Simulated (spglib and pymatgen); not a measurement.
Tm6InCo2 in Immm

Space group Immm (No. 71); a = 9.2883 Å, b = 9.4165 Å, c = 9.7691 Å, α = β = γ = 90.00°

```tsv
atom	site	symmetry	x	y	z
Tm	8l	m..	0.0000	0.2867	0.2307
Tm	8n	..m	0.2886	0.3123	0.0000
Tm	8m	.m.	0.1974	0.0000	0.1860
In	2b	mmm	0.5000	0.0000	0.0000
In	2d	mmm	0.0000	0.5000	0.0000
Co	4g	m2m	0.0000	0.1187	0.0000
Co	4i	mm2	0.0000	0.0000	0.3887
```

**Question.** How many optical modes are there at Γ, of which symmetry, and which show in IR and Raman spectra?

**Answer.** Point group mmm, 18 atoms in the primitive cell, 54 modes. Γ = 8Ag + 5B1g + 5B2g + 6B3g + 3Au + 9B1u + 9B2u + 9B3u. Acoustic: B1u + B2u + B3u. IR active: 8B1u + 8B2u + 8B3u. Raman active: 8Ag + 5B1g + 5B2g + 6B3g. Silent: 3Au. (Labels as in phonopy's character tables, standard setting.)

**Question.** State what symmetry allows for the dielectric, piezoelectric and elastic tensors.

**Answer.** 
- Point group = mmm
- Centre of inversion = yes
- Chiral (Sohncke) group = no
- Spontaneous polarisation = forbidden
- Dielectric tensor = 3 independent; non-zero ε11, ε22, ε33
- Piezoelectric tensor = all zero
- Elastic tensor = 9 independent; non-zero C11, C12, C13, C22, C23, C33, C44, C55, C66

(Cartesian frame: a along x, b in the xy plane; Voigt indices.)

Structure: Materials Project mp-1208240, relaxed with DFT. Worked out with spglib and pymatgen to 0.01 Å.
